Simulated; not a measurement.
```cif
data_Cu3Sn
_chemical_formula_sum 'Cu3 Sn1'
_space_group_name_H-M_alt 'Pm-3m'
_space_group_IT_number 221
_space_group_name_Hall '-P 4 2 3'
_cell_length_a 3.88082
_cell_length_b 3.88082
_cell_length_c 3.88082
_cell_angle_alpha 90.000
_cell_angle_beta 90.000
_cell_angle_gamma 90.000
loop_
_atom_site_label
_atom_site_type_symbol
_atom_site_symmetry_multiplicity
_atom_site_Wyckoff_symbol
_atom_site_fract_x
_atom_site_fract_y
_atom_site_fract_z
_atom_site_occupancy
Cu1 Cu 3 c 0.00000 0.50000 0.50000 1
Sn1 Sn 1 a 0.00000 0.00000 0.00000 1
```

Question: What layers does a cut along (111) meet, and what is the surface unit cell?

Answer: Surface mesh 5.488 Å × 5.488 Å, angle 120.0°, area 26.09 Å². The stacking repeats (up to a lateral shift) every 2.241 Å. Layers (atoms within 0.1 Å grouped), per mesh:

```
layer  height (Å)   atoms  gap to next (Å)
-----  ----------  ------  ---------------
1            0.00  Cu3 Sn             2.24
```

Cell and atoms are relaxed ones (PBE, not spin-polarised, no dispersion term). This is a model phase: the elements were set into a structure type, and it need not exist. Analysis: spglib and pymatgen, 0.01 Å.
